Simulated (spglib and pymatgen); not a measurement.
Space group I4mm (No. 107); a = b = 7.798 Å, c = 11.592 Å, α = β = γ = 90.00°

```tsv
atom	site	symmetry	x	y	z
Cs	4b	2mm.	0.0000	0.5000	0.2482
V	8c	..m	0.2238	0.2238	0.0004
V	2a	4mm	0.0000	0.0000	0.3506
O	8d	.m.	0.2313	0.5000	0.4834
O	8c	..m	0.2890	0.2890	0.1255
O	8c	..m	0.1691	0.1691	0.3936
O	2a	4mm	0.0000	0.0000	0.2113
```

Question: List the spots of the zero-order Laue zone for the beam along [112].

Answer: one of each Friedel pair, out to 0.73 1/Å (kinematic intensities, thin crystal, no double diffraction; above 0.5 % of the strongest):

```
hkl      g (1/Å)  d (Å)  I (%)
-------  -------  -----  -----
1 -1 0     0.181  5.514     12
2 -2 0     0.363  2.757    100
2 2 -2     0.402  2.490    5.5
3 1 -2     0.441  2.269    7.2
1 3 -2     0.441  2.269    7.2
3 -3 0     0.544  1.838    1.6
5 -1 -2    0.676  1.479    3.8
1 -5 2     0.676  1.479    3.8
4 -4 0     0.725  1.379     33
```

The structure is the DFT-relaxed one (GGA, GGA+U or r2SCAN) of Materials Project entry mp-616573. Worked out with spglib and pymatgen to 0.01 Å.
